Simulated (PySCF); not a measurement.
AlCl2, SMILES [Cl][Al+][Cl], charge +1. Coordinates come from a PBE-D3(BJ)/def2-TZVP optimisation. The multiplicity is an assumed one; other spin states were not compared. The isomer is the one that the SMILES or the coordinates give; other isomers of the formula were not compared.

Computed with PBE-D3(BJ)/def2-TZVP run with PySCF.

Harmonic wavenumbers (cm⁻¹): 130, 130, 412, 780. Rotational constants (GHz): 1.761 (linear); symmetry number 2.

Q: Work out the zero-point energy and the ideal-gas rigid-rotor harmonic-oscillator thermochemistry at 298.15 K and 1 atm.

A: ZPE = ½ Σ hcν = ½ × 1452 cm⁻¹ = 2.08 kcal/mol. H − E(el) = 5.24 kcal/mol. Entropy in cal/(mol K): translation 39.65, rotation 16.84, vibration 7.03, total 63.53. G − E(el) = -13.70 kcal/mol. Cp = 12.93 cal/(mol K). Modes under 150 cm⁻¹ make the vibrational entropy uncertain.
